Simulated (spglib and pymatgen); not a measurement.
**Zr$_{2}$Au in I4/mmm**

Space group I4/mmm (No. 139); a = b = 3.3004 Å, c = 11.6509 Å, α = β = γ = 90.00°

```csv
atom,site,symmetry,x,y,z
Zr,4e,4mm,0.0000,0.0000,0.3403
Au,2a,4/mmm,0.0000,0.0000,0.0000
```

Task: Generate every atomic position in the conventional cell.

Result: 6 atoms, in fractional coordinates:

```csv
atom,x,y,z
Zr,0.0000,0.0000,0.3403
Zr,0.0000,0.0000,0.6597
Zr,0.5000,0.5000,0.1597
Zr,0.5000,0.5000,0.8403
Au,0.0000,0.0000,0.0000
Au,0.5000,0.5000,0.5000
```

The structure is the DFT-relaxed one (GGA, GGA+U or r2SCAN) of Materials Project entry mp-2348. Analysis: spglib and pymatgen, 0.01 Å.
